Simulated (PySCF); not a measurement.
Isomers of C2H5B. Gas-phase values, no solvent. One relaxed conformer stands for each flexible species; it need not be the lowest. Strings in code marks are SMILES.

The S1 excitation (TDA) from two functionals at the same geometries (B3LYP-D3(BJ)/def2-TZVP), both in PySCF: PBE-D3(BJ)/def2-TZVP and B3LYP-D3(BJ)/def2-TZVP. B3LYP has the VWN-RPA correlation part, as in Gaussian. Excitations are Tamm–Dancoff values on a coarser integration grid. The basis has no diffuse functions, so Rydberg states are missing or too high.

```tsv
species	PBE-D3(BJ)/def2-TZVP (eV)
`[H]/B=C/C`	2.87
`C=BC`	3.44
`BC=C`	4.73
`C1CB1`	4.01
```

**Question.** What does B3LYP-D3(BJ)/def2-TZVP give for each?

**Answer.** 
- `[H]/B=C/C`: 2.90
- `C=BC`: 3.48
- `BC=C`: 5.28
- `C1CB1`: 4.16
Over these rows, drawn at random from the members with no instability flagged (it was tested for open shells, ions and some series alone), PBE minus B3LYP-D3(BJ): mean -0.19 eV, from -0.54 eV to -0.03 eV.
